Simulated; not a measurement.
Worked example: self-consistent single point of SrTiO3 (P1, 5 atoms in the cell) in the unnamed code.

Method of the run: PBE0, default PAW files made with PBE (plane waves; the unnamed code).

```
SrTiO3
1.0
    3.91270     0.00000     0.00000
    0.00000     3.91270     0.00000
    0.00000     0.00000     3.91270
Sr Ti O
1 1 3
Direct
  0.00773   0.99275   0.99927
  0.52837   0.51082   0.51041
  0.49685   0.01131   0.50404
  0.99135   0.50366   0.48886
  0.47570   0.48146   0.99741
```

Reference input (self-consistent single point, DFT, HSE06, plane waves, default PAW files made with PBE): basis.ecutwfc = 420 eV; kpoints.mp_grid.grid = 4 4 4; hamiltonian.xc = hse06; hamiltonian.pseudopotentials = {kind: paw} (the program's default PAW files); scf.occupations.method = fixed. This run's input differs from it in these lines:

Input for the unnamed code:
```diff
@@ -16,3 +16,3 @@
 hamiltonian:
-  xc: hse06
+  xc: pbe0
   pseudopotentials: { kind: paw }
```

Output (repeated stretches shortened):

```
   [... inner SCF lines left out ...]
SCF 1 stopped early in 3 iterations: F = -7754.395031 eV  dr2 = 1.65e-4
Functional: x = 0.75 pbe(κ = 0.804, μ = 0.2195149727645171) + 0.25 exact, c = pbe(β = 0.06672455060314922)
Exchange kernel: α = 0.2500, full range, Wigner–Seitz truncation, v(0) = 8394.9083 eV·Å³, q-mesh 4×4×4, nearest image of the exchange supercell L = 15.65 Å, …
SCF 2 stopped early in 8 iterations: F = -7756.433611 eV  dr2 = 4.46e-6
hybrid outer 1: dexx = +3.916e-2 eV, tail = 1.03e-4 eV
   [... lines left out ...]
hybrid outer 2: dexx = +3.434e-6 eV, tail = 5.97e-8 eV, Δε = 2.53e-3 eV (about 6.76e-5 eV left of the loop's levels), ΔF = 1.77e-2 eV/Å (tail 2.16e-3)
Exchange kernel: α = 0.2500, full range, Wigner–Seitz truncation, v(0) = 8394.9083 eV·Å³, q-mesh 4×4×4, nearest image of the exchange supercell L = 15.65 Å, …
SCF 4 converged in 2 iterations: F = -7756.432987 eV  dr2 = 1.01e-9
hybrid outer 3: dexx = +2.231e-9 eV, tail = 2.27e-9 eV, Δε = 1.20e-4 eV (about 2.67e-5 eV left of the loop's levels), ΔF = 7.19e-4 eV/Å (tail 7.11e-4)
hybrid SCF converged: 3 outer / 18 inner (+3 warm-up), last move |dexx| = 2.23e-9 eV, tail = 2.27e-9 eV
Stability not checked (fock_operator)
Free energy (F): -7756.432987 eV
Frozen-core exchange: fock
Internal energy: -7756.432987 eV  (E = F + TS)
E sigma→0 (E₀):  -7756.432987 eV
Fermi energy:    8.557619 eV
--- Forces (eV/Å), atoms counted from 1 ---
  atom   1  Sr     0.24806120     0.31987159     0.13746798
  atom   2  Ti    -0.56926321    -0.30196286    -0.10421004
  atom   3  O      0.03300711    -0.91901655    -0.07420820
  atom   4  O     -0.12483938     0.26459638     0.17667386
  atom   5  O      0.41313881     0.63657982    -0.13568476
--- Stress (GPa, compression-positive) ---
        0.951829       0.258595       0.394694
        0.258595      -2.164021       0.315364
        0.394694       0.315364      -2.588686
  P = ⅓ Tr σ = -1.2670 GPa (-12.670 kbar)
  The stress holds the Pulay correction. Without it, at fixed plane waves, as pw.x and ABINIT print it: P = -1.7050 GPa
```

The run converged, with 21 iterations in all over 4 SCF loops. Against the reference run the pressure goes from -1.14 to -1.27 GPa, the largest force moves little (0.919 to 0.923 eV/Å) and the gap on the mesh goes from 3.460 to 4.208 eV.

The starting cell comes from a database of computed structures (which also holds hypothetical and non-ambient phases and stackings), without a prior relaxation at this level. Its atoms were displaced at random from the sites of space group no. 221. The unnamed code's pressure includes its estimate of the finite-basis (Pulay) stress.

Cost on one core of a shared machine: roughly 50 s.
